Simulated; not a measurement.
Habitual settings against a tight run: PbO2 (P1, 3 atoms in the cell)

Self-consistent single point.

```xyz
3
Lattice="0.0000 2.7020 2.7020 2.7020 0.0000 2.7020 2.7020 2.7020 0.0000" Properties=species:S:1:pos:R:3 pbc="T T T"
Pb     0.0622     0.0519     0.0031
O      1.3372     1.3454     1.4184
O      4.0046     4.0066     3.9825
```

Computed with r2SCAN, harder PAW files (source: dft) made with PBE (plane waves).

Base settings: basis.ecutwfc = 77.2 Ry; kpoints.mp_grid.grid = 8 8 8; hamiltonian.xc = r2scan; hamiltonian.pseudopotentials = {kind: paw, source: dft}; scf.occupations.method = cold; scf.occupations.width = 0.0037 Ry.

Tight run (finer mesh or higher cutoff; not a proven limit): basis.ecutwfc: 77.2 Ry → 108 Ry; kpoints.mp_grid.grid: 8 8 8 → 11 11 11; scf.convergence.dr2_threshold: default (1e-07 eV) → 1e-09 eV. It gave Fermi level (on the code's own zero) 10.98 eV; pressure -5.66 GPa; largest force (vector length) 0.750 eV/Å.

Quick runs, as changes from the base:
- A: the base itself
- B: basis.ecutwfc: 77.2 Ry → 47.8 Ry; kpoints.mp_grid.grid: 8 8 8 → 4 4 4; hamiltonian.xc: r2scan → lda; scf.occupations.method: cold → methfessel_paxton; scf.occupations.width: 0.0037 Ry → 0.01 Ry; scf.convergence.dr2_threshold: default (1e-07 eV) → 0.001 eV [LDA (PW92)]
- C: basis.ecutwfc: 77.2 Ry → 38.6 Ry; kpoints.mp_grid.grid: 8 8 8 → 2 2 2
- D: basis.ecutwfc: 77.2 Ry → 38.6 Ry; scf.occupations.method: cold → methfessel_paxton; scf.occupations.width: 0.0037 Ry → 0.0367 Ry; scf.convergence.dr2_threshold: default (1e-07 eV) → 0.0001 eV
- E: basis.ecutwfc: 77.2 Ry → 46.3 Ry; kpoints.mp_grid.grid: 8 8 8 → 6 6 6; scf.occupations.method: cold → methfessel_paxton; scf.occupations.width: 0.0037 Ry → 0.0367 Ry
- F: basis.ecutwfc: 77.2 Ry → 38.6 Ry; kpoints.mp_grid.grid: 8 8 8 → 4 4 4; scf.convergence.dr2_threshold: default (1e-07 eV) → 0.001 eV

Energies are extrapolated to zero smearing width, which holds to low order in the width alone.

Dashes: energy of B, another energy zero; count of B, another kind of functional, whose work the count does not hold.

† marks runs with another functional, U, potentials or spin treatment: their distance from the tight run is not a convergence error alone.

The count of work is k-points × plane waves × bands × iterations; it is no time. 

Pressures in the table are the program's without its Pulay estimate, at a fixed set of plane waves; the tight run's value above holds the estimate.

The starting cell comes from a database of computed structures (which also holds hypothetical and non-ambient phases and stackings), without a prior relaxation at this level. Its atoms were displaced at random from the sites of space group no. 225. In the base run, with a pressure of about -6 GPa the cell is away from its equilibrium volume at this level. The run gives no clean gap (levels at the Fermi energy touch, overlap or are partly filled at this smearing), which alone does not show that the compound is a metal.

```
run  energy less tight (meV/atom)  pressure less tight (GPa)  largest miss in a force vector (eV/Å)  count of work / tight
---  ----------------------------  -------------------------  -------------------------------------  ---------------------
A                             2.5                      -0.10                                  0.005                   0.22
B†                              –                      -7.43                                  0.067                      –
C                           293.9                     -13.70                                  0.348                 0.0028
D                           273.8                     -17.38                                  0.049                  0.055
E                            51.0                      -4.64                                  0.017                  0.045
F                           263.8                     -17.43                                  0.046                 0.0042
```

Among the runs at the tight run's level, the energy misses run from 2.5 to 293.9 meV/atom.

Keys are those of the program.
